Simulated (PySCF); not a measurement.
Gas-phase reaction: Si(CH3)4 → CH3SiH + C3H8

Computed with PySCF and rigid-rotor harmonic-oscillator thermochemistry at 1 bar. † marks an energy on the PBE0/def2-TZVP geometry and frequencies; other levels use their own. MP2 and CCSD(T) freeze the core. 6-31G* has spherical d functions here. All species are closed-shell singlets. B3LYP is the form with VWN-RPA correlation. CH3SiH: computed as isolated molecules; such fragments, hydroxides, amides, oligomers or adducts are transient or little studied in the gas. MP2 isn't extrapolated to the basis-set limit; its ΔH°(298 K) is 300.9 kJ in def2-SVP and 334.1 kJ in def2-TZVPP. CCSD(T) isn't extrapolated to the basis-set limit. The harmonic model lacks anharmonicity and excited electronic states, which grow with temperature; levels with a mode under 35 cm⁻¹ are left out. Internal rotation in Si(CH3)4, CH3SiH, C3H8 is treated as a harmonic vibration of one conformer, which makes the entropy rough.

ΔH° and ΔS° at 298 K: B3LYP/6-31G* 272 kJ, 170 J/K; B3LYP/def2-TZVP† 290 kJ, 173 J/K; CCSD(T)/def2-SVP† 274 kJ, 173 J/K; M06-2X/def2-TZVP† 314 kJ, 173 J/K; MP2/def2-TZVPP† 334 kJ, 173 J/K; PBE/def2-TZVP† 304 kJ, 173 J/K.

### Question
With the heat capacities included, give log10 K (1 bar) at 600, 1000, 1400, 2000, 2500 K from B3LYP/6-31G*, B3LYP/def2-TZVP†, CCSD(T)/def2-SVP†, M06-2X/def2-TZVP†, MP2/def2-TZVPP†, PBE/def2-TZVP†.

### Answer
```
T (K)  B3LYP/6-31G*  B3LYP/def2-TZVP†  CCSD(T)/def2-SVP†  M06-2X/def2-TZVP†  MP2/def2-TZVPP†  PBE/def2-TZVP†
-----  ------------  ----------------  -----------------  -----------------  ---------------  --------------
600           -15.0             -16.5              -15.0              -18.5            -20.3           -17.7
1000           -5.8              -6.7               -5.8               -7.9             -9.0            -7.4
1400           -2.0              -2.6               -2.0               -3.5             -4.3            -3.1
2000            0.7               0.3                0.8               -0.3             -0.8             0.0
2500            2.0               1.7                2.0                1.2              0.8             1.4
```
